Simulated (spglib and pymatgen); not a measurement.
**Yb(FeGe)₂ in I4/mmm**

Space group I4/mmm (No. 139); a = b = 3.8913 Å, c = 10.7067 Å, α = β = γ = 90.00°

```tsv
atom	site	symmetry	x	y	z
Yb	2a	4/mmm	0.0000	0.0000	0.0000
Fe	4d	-4m2	0.0000	0.5000	0.2500
Ge	4e	4mm	0.0000	0.0000	0.3780
```

Decompose the zone-centre vibrations into irreducible representations and say which are IR or Raman active.

Point group 4/mmm, 5 atoms in the primitive cell, 15 modes. Γ = A1g + B1g + 2Eg + 3A2u + 3Eu. Acoustic: A2u + Eu. IR active: 2A2u + 2Eu. Raman active: A1g + B1g + 2Eg. Silent: none. (Labels as in phonopy's character tables, standard setting.)

Structure: Materials Project mp-20510, relaxed with DFT. Analysis: spglib and pymatgen, 0.01 Å.
